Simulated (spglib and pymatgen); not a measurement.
ErZnSn: one structure

Space group P6₃/mmc (No. 194); a = 4.430 Å, b = 4.430 Å, c = 15.879 Å, α = 90.00°, β = 90.00°, γ = 120.00°

```json
[
 {"atom": "Er", "site": "2b", "symmetry": "-6m2", "x": "0.0000", "y": "0.0000", "z": "0.2500"},
 {"atom": "Er", "site": "2a", "symmetry": "-3m.", "x": "0.0000", "y": "0.0000", "z": "0.0000"},
 {"atom": "Zn", "site": "4f", "symmetry": "3m.", "x": "0.3333", "y": "0.6667", "z": "0.1630"},
 {"atom": "Sn", "site": "4f", "symmetry": "3m.", "x": "0.6667", "y": "0.3333", "z": "0.1133"}
]
```

### Question
Which lines does a powder of this crystal give with Cu Kα radiation (λ = 1.54184 Å)?

### Answer
Simulated powder pattern, Cu Kα, λ = 1.54184 Å (kinematic, ideal powder, no thermal factors, no anomalous dispersion; the 30 strongest lines at most, above 1 %, up to 2θ = 90°):

```
2θ (°)  d (Å)  I/Imax (%)          hkl
------  -----  ----------  -----------
23.19   3.836         9.6   (1 0 -1 0)
28.74   3.106          16   (1 0 -1 3)
32.46   2.759         100   (1 0 -1 4)
40.74   2.215          57   (1 1 -2 0)
45.71   1.985         6.4       (0008)
46.51   1.953          13   (1 0 -1 7)
47.40   1.918         1.6   (2 0 -2 0)
50.62   1.803         3.2   (2 0 -2 3)
51.86   1.763         7.8   (1 0 -1 8)
53.02   1.727          25   (2 0 -2 4)
62.87   1.478          15   (1 1 -2 8)
63.52   1.465         4.9   (2 0 -2 7)
64.24   1.450         1.4   (2 1 -3 0)
66.91   1.398         2.7   (2 1 -3 3)
67.96   1.379         3.5   (2 0 -2 8)
68.95   1.362          23   (2 1 -3 4)
69.58   1.351         4.5  (1 0 -1 11)
74.15   1.279         9.5   (3 0 -3 0)
76.09   1.251         4.3  (1 0 -1 12)
78.25   1.222         5.3   (2 1 -3 7)
82.36   1.171         4.1   (2 1 -3 8)
83.88   1.153         2.7  (2 0 -2 11)
85.48   1.136         2.8  (1 1 -2 12)
88.24   1.107         6.2   (2 2 -4 0)
```

Coordinates from mp-1212948 of the Materials Project (computed, not measured). Worked out with spglib and pymatgen to 0.01 Å.
